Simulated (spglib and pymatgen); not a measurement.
CuNi3S8: one structure

```
CELL_PARAMETERS angstrom
      4.02909     2.32619     3.25172
     -4.02909     2.32619     3.25172
      0.00000    -4.65239     3.25172
ATOMIC_POSITIONS crystal
  Cu 0.00000 0.00000 0.00000
  Ni 0.50000 0.50000 0.00000
  Ni 0.00000 0.50000 0.50000
  Ni 0.50000 0.00000 0.50000
  S  0.39367 0.39367 0.39367
  S  0.60633 0.60633 0.60633
  S  0.89046 0.10882 0.59657
  S  0.10954 0.89118 0.40343
  S  0.59657 0.89046 0.10882
  S  0.40343 0.10954 0.89118
  S  0.10882 0.59657 0.89046
  S  0.89118 0.40343 0.10954
```

### Question
Write the same structure as an XYZ file.

### Answer

```xyz
12
Lattice="4.0291 2.3262 3.2517 -4.0291 2.3262 3.2517 0.0000 -4.6524 3.2517" Properties=species:S:1:pos:R:3 pbc="T T T"
Cu     4.0291     2.3262     3.2517
Ni     0.0000     2.3262     3.2517
Ni    -2.0145    -1.1631     3.2517
Ni     2.0145    -1.1631     3.2517
S      0.0000     0.0000     3.8403
S      0.0000     0.0000     5.9148
S      3.1493    -0.4510     5.1893
S     -3.1493     0.4510     4.5659
S     -1.1841     2.9528     5.1893
S      1.1841    -2.9528     4.5659
S     -1.9652    -2.5019     5.1893
S      1.9652     2.5019     4.5659
```

The structure is the DFT-relaxed one (GGA, GGA+U or r2SCAN) of Materials Project entry mp-1225702. Worked out with spglib and pymatgen to 0.01 Å.
